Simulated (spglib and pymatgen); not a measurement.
## NiSeO$_{3}$ in Pnma

```cif
data_Ni4O12Se4
_chemical_formula_sum 'Ni4 Se4 O12'
_space_group_name_H-M_alt 'Pnma'
_space_group_IT_number 62
_space_group_name_Hall '-P 2ac 2n'
_cell_length_a 5.87230
_cell_length_b 7.49794
_cell_length_c 4.94119
_cell_angle_alpha 90.000
_cell_angle_beta 90.000
_cell_angle_gamma 90.000
loop_
_atom_site_label
_atom_site_type_symbol
_atom_site_symmetry_multiplicity
_atom_site_Wyckoff_symbol
_atom_site_fract_x
_atom_site_fract_y
_atom_site_fract_z
_atom_site_occupancy
Ni1 Ni 4 a 0.00000 0.00000 0.00000 1
Se1 Se 4 c 0.01810 0.25000 0.48021 1
O1 O 8 d 0.18271 0.07393 0.36067 1
O2 O 4 c 0.07052 0.25000 0.82529 1
```

Q: Do the factor-group analysis of the Γ-point phonons.

A: Point group mmm, 20 atoms in the primitive cell, 60 modes. Γ = 7Ag + 5B1g + 7B2g + 5B3g + 8Au + 10B1u + 8B2u + 10B3u. Acoustic: B1u + B2u + B3u. IR active: 9B1u + 7B2u + 9B3u. Raman active: 7Ag + 5B1g + 7B2g + 5B3g. Silent: 8Au. (Labels as in phonopy's character tables, standard setting.)

Structure: Materials Project mp-20460, relaxed with DFT. Analysis: spglib and pymatgen, 0.01 Å.
